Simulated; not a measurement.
## MgS: a form to analyse

The cell below is in an arbitrary setting: basis, origin, orientation and order of atoms are not standard.

```
MgS
1.0
    4.18319     2.51844    -2.88850
    2.83108     3.66384    -0.13383
    2.97961     0.66906     1.18432
Mg S
1 1
Direct
  0.13269   0.48399   0.23348
  0.63269   0.48399   0.23348
```

Q: What is the symmetry of this crystal? Give space group, standard cell and sites.

A: Cubic, point group m-3m, Pearson symbol cP2, CsCl type structure; the primitive cell holds 2 atoms. Sites, in one of the equivalent choices of origin:

Space group Pm-3m (No. 221); a = 3.2754 Å, b = 3.2754 Å, c = 3.2754 Å, α = 90.00°, β = 90.00°, γ = 90.00°

| atom | site | symmetry | x | y | z |
|---|---|---|---|---|---|
| Mg | 1a | m-3m | 0.0000 | 0.0000 | 0.0000 |
| S | 1b | m-3m | 0.5000 | 0.5000 | 0.5000 |

Relaxed structure: PBE, not spin-polarised, no dispersion term. These elements were put into this structure type; it need not be a real phase. Analysis: spglib and pymatgen, 0.01 Å.
